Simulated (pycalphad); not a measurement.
An equivalent pycalphad script:

```python
from pycalphad import Database, equilibrium, calculate, variables as v
import numpy as np
db = Database('COST507.tdb')
comps = ['AL', 'CE', 'VA']
phases = ['AL11_CEND3H', 'AL11_CEND3L', 'AL2_CEND', 'AL3_CEND', 'AL_CEND', 'AL_CEND3H', 'AL_CEND3L', 'BCC_A2', 'FCC_A1', 'LIQUID']
eq = equilibrium(db, comps, phases, {v.X('CE'): 0.0099, v.T: np.arange(1750, 499, -25), v.P: 101325, v.N: 1}, output=['HM', 'SM'])
```

All values are pycalphad results on the COST 507 light-alloy database (1999) (1 atm), not direct measurements. The data set is of 1999 and partly superseded. Phase fractions are per mole of atoms.

Results at three of the temperatures:

```
T = 1175.00 K, P = 101325 Pa, N = 1 mol of atoms
G = -58185 J/mol, H = 34627 J/mol, S = 78.99 J/(mol K)  (SER reference)
chemical potentials (J/mol): Al -56134, Ce -263256
phase             fraction      x(Al)      x(Ce)
LIQUID              1.0000     0.9901     0.0099
```

```
T = 1075.00 K, P = 101325 Pa, N = 1 mol of atoms
G = -50427 J/mol, H = 31410 J/mol, S = 76.13 J/(mol K)  (SER reference)
chemical potentials (J/mol): Al -48391, Ce -254015
phase             fraction      x(Al)      x(Ce)
LIQUID              1.0000     0.9901     0.0099
```

```
T = 650.00 K, P = 101325 Pa, N = 1 mol of atoms
G = -24226 J/mol, H = 7522 J/mol, S = 48.84 J/(mol K)  (SER reference)
chemical potentials (J/mol): Al -22376, Ce -209290
phase             fraction      x(Al)      x(Ce)
FCC_A1              0.9538     1.0000      1e-14
AL11_CEND3L         0.0462     0.7857     0.2143
```

Changes of the phase set, refined by bisection:

| T (°C) | phases above | phases below |
|---|---|---|
| 651.9 | liquid | fcc + liquid |
| 623.9 | fcc + liquid | AL11_CEND3L + fcc |

Database names, with the compositions (at.%) that they take in these runs: AL11_CEND3L: Al 79 Ce 21. FCC_A1 is fcc.
